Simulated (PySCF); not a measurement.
Gas-phase reaction: 3 SiO₂ + 3 SiH₄ ⇌ 3 H₃SiOH + Si₃O₃

Energies from PySCF (xtb for GFN2), thermal terms from the rigid-rotor harmonic-oscillator model, ideal gas at 1 bar. † marks an energy on the PBE0/def2-TZVP geometry and frequencies; other levels use their own. CCSD(T) freezes the core. 6-31G* has spherical d functions here. All species are closed-shell singlets. B3LYP is the form with VWN-RPA correlation. H₃SiOH, Si₃O₃: computed as isolated molecules; such fragments, hydroxides, amides, oligomers or adducts are transient or little studied in the gas. CCSD(T) isn't extrapolated to the basis-set limit; its ΔH°(298 K) is -836.3 kJ in def2-SVP and -862.6 kJ in def2-TZVPP. The harmonic model lacks anharmonicity and excited electronic states, which grow with temperature; levels with a mode under 35 cm⁻¹ are left out. Internal rotation in H₃SiOH is treated as a harmonic vibration of one conformer, which makes the entropy rough. Soft modes under 120 cm⁻¹ make the harmonic entropy rough for Si₃O₃. Warning, large T1 diagnostic: SiO₂ (CCSD(T)/def2-SVP†, CCSD(T)/def2-TZVPP†).

ΔH° and ΔS° at 298 K: B3LYP/6-31G* -818 kJ, -213 J/K; CCSD(T)/def2-SVP† -836 kJ, -204 J/K; CCSD(T)/def2-TZVPP† -863 kJ, -204 J/K; GFN2-xTB -62 kJ, -202 J/K; HF/6-31G* -1004 kJ, -209 J/K; HF/def2-TZVP† -1015 kJ, -204 J/K.

### Question
With the heat capacities included, give log10 K (1 bar) at 500, 1200, 1400, 1600, 1800 K from B3LYP/6-31G*, CCSD(T)/def2-SVP†, CCSD(T)/def2-TZVPP†, GFN2-xTB, HF/6-31G*, HF/def2-TZVP†.

### Answer
```tsv
T (K)	B3LYP/6-31G*	CCSD(T)/def2-SVP†	CCSD(T)/def2-TZVPP†	GFN2-xTB	HF/6-31G*	HF/def2-TZVP†
500	74.4	76.7	79.5	-4.0	94.0	95.4
1200	25.0	26.2	27.4	-7.1	33.3	34.0
1400	20.0	21.1	22.1	-7.4	27.1	27.8
1600	16.2	17.3	18.2	-7.5	22.5	23.2
1800	13.3	14.4	15.1	-7.7	19.0	19.5
```
